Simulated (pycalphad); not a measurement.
CALPHAD calculation (pycalphad, COST 507 light-alloy database (1999)), 1 atm. The database dates from 1999; later assessments differ in places, in temperatures and in the compounds included. Amounts are mole fractions of atoms. Kinetics are ignored, which matters at the lower temperatures.

Problem. Give the equilibrium state of Ce-7.064Al (wt.%) at 750 K.

Solution. AL_CEND3H, fraction 0.868, with 6.0 Al wt.%; AL_CEND, fraction 0.132, with 16.1 Al wt.%.

Problem. Give the equilibrium state of Ce-7.064Al (wt.%) at 510 K.

Solution. AL_CEND3L, fraction 0.868, with 6.0 Al wt.%; AL_CEND, fraction 0.132, with 16.1 Al wt.%.

Database names, with the compositions (at.%) that they take in these runs: AL_CEND3H: Ce 75 Al 25; AL_CEND: Ce 50 Al 50; AL_CEND3L: Ce 75 Al 25.
